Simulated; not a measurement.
Unnamed-code run on YN (P1, 2 atoms in the cell): self-consistent single point.

Method: PBEsol, default PAW files made with PBE (plane waves; the unnamed code).

```
CELL_PARAMETERS angstrom
      0.00000     2.44000     2.44000
      2.44000     0.00000     2.44000
      2.44000     2.44000     0.00000
ATOMIC_POSITIONS crystal
  Y  0.98261 0.00227 0.01070
  N  0.51739 0.49773 0.48930
```

Reference input (self-consistent single point, DFT, PBE, plane waves, default PAW files): kpoints.mp_grid.grid = 7 7 7; hamiltonian.xc = pbe; hamiltonian.pseudopotentials = {kind: paw} (the program's default PAW files); scf.occupations.method = fermi_dirac; scf.occupations.width = 0.05 eV. This run's input differs from it in these lines:

Input for the unnamed code:
```diff
@@ -11,3 +11,3 @@
 hamiltonian:
-  xc: pbe
+  xc: pbesol
   pseudopotentials: { kind: paw }
```

Output (repeated stretches shortened):

```
SCF iter   1: F=—  HF=-4177.242206 eV  |F-HF|=—  |Δ(HF+E_count)|=         —  Δρ=1.42e-2  dr2=6.84e-2  ethr=1.77e-3  ⟨swp⟩=5.4  Hψ=10636  notcnv=0
all-band conjugate gradients solve this SCF's bands
preconditioner: auto → none
SCF iter   2: F=—  HF=-4177.228599 eV  |F-HF|=—  |Δ(HF+E_count)|=   1.36e-2  Δρ=2.91e-3  dr2=3.38e-3  ethr=4.27e-4  ⟨swp⟩=2.0  Hψ=3862  notcnv=0
SCF iter   3: F=—  HF=-4177.227964 eV  |F-HF|=—  |Δ(HF+E_count)|=   6.35e-4  Δρ=5.66e-4  dr2=5.54e-5  ethr=2.11e-5  ⟨swp⟩=2.0  Hψ=2511  notcnv=0
SCF iter   4: F=—  HF=-4177.227969 eV  |F-HF|=—  |Δ(HF+E_count)|=   4.71e-6  Δρ=9.68e-5  dr2=1.73e-6  ethr=3.46e-7  ⟨swp⟩=2.4  Hψ=3113  notcnv=0
iter 5 did not close the SCF: its close was put off for the readings that it lacked (scf_convergence_deferred on its scf_iter line)
SCF iter   5: F=-4177.227970 eV  HF=-4177.227970 eV  |F-HF|=4.40e-9  |Δ(HF+E_count)|=   7.79e-7  Δρ=1.15e-5  dr2=3.08e-8  ethr=1.08e-8  ⟨swp⟩=2.8  Hψ=3244  notcnv=0
SCF iter   6: F=-4177.227970 eV  HF=-4177.227970 eV  |F-HF|=1.43e-9  |Δ(HF+E_count)|=   1.26e-8  Δρ=2.85e-6  dr2=2.26e-9  ethr=1.92e-10  ⟨swp⟩=2.1  Hψ=7327  notcnv=0
SCF 1 converged in 6 iterations: F = -4177.227970 eV  dr2 = 2.26e-9
Free energy (F): -4177.227970 eV
Internal energy: -4177.227889 eV  (E = F + TS)
E sigma→0 (E₀):  -4177.227929 eV
Entropy (-TS):   -0.000081 eV (-0.041 meV/atom)
Fermi energy:    12.061368 eV
--- Forces (eV/Å), atoms counted from 1 ---
  atom   1  Y     -0.09745232     0.04236538     0.12295555
  atom   2  N      0.09746254    -0.04236908    -0.12296602
--- Stress (GPa, compression-positive) ---
       -1.941880       0.066209       0.132286
        0.066209      -2.593019      -0.073487
        0.132286      -0.073487      -1.636059
  P = ⅓ Tr σ = -2.0570 GPa (-20.570 kbar)
  The stress holds the Pulay correction. Without it, at fixed plane waves, as pw.x and ABINIT print it: P = -2.3610 GPa
```

The run converged in 6 iterations. Against the reference run the pressure goes from 2.99 to -2.06 GPa, the largest force goes from 0.184 to 0.163 eV/Å and the gap on the mesh goes from 0.540 to 0.472 eV.

The starting cell has typed, rounded lattice constants, without a prior relaxation at this level. Its atoms were displaced at random from the sites of space group no. 225. The unnamed code's pressure includes its estimate of the finite-basis (Pulay) stress.
